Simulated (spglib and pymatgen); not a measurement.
Simulated powder pattern, Fe Kα, λ = 1.93735 Å (kinematic, ideal powder, no thermal factors, no anomalous dispersion; the 14 strongest lines at most, above 1 %, up to 2θ = 90°):

```
2θ (°)  I/Imax (%)
------  ----------
29.08          9.2
29.24           16
41.35           24
41.71          100
42.30           24
51.35           11
52.15           12
60.27           15
60.64           25
69.98          7.8
75.65           14
75.73           10
76.37           11
76.95           22
```

To which candidate does the pattern belong?
A. CaTiO3, Cmcm (No. 63), a = 7.6126 Å, b = 7.6928 Å, c = 7.6851 Å, α = β = γ = 90.00°
B. Ti(SeO3)2, P2₁/c (No. 14), a = 4.7643 Å, b = 8.3411 Å, c = 6.7997 Å, α = γ = 90.00°, β = 110.73°
C. La4Ti3O12, R-3, hexagonal axes (No. 148), a = b = 5.6022 Å, c = 26.3702 Å, α = β = 90.00°, γ = 120.00°
D. TiCdO3, Pnma (No. 62), a = 5.4866 Å, b = 7.7181 Å, c = 5.3697 Å, α = β = γ = 90.00°

D, TiCdO3, Pnma (No. 62), a = 5.4866 Å, b = 7.7181 Å, c = 5.3697 Å, α = β = γ = 90.00°

Other candidates: CaTiO3, DFT-relaxed, Materials Project mp-1205364; La4Ti3O12, DFT-relaxed, Materials Project mp-3249; Ti(SeO3)2, DFT-relaxed, Materials Project mp-29260.

The structure is the DFT-relaxed one (GGA, GGA+U or r2SCAN) of Materials Project entry mp-14550. (spglib and pymatgen; tolerance 0.01 Å.)
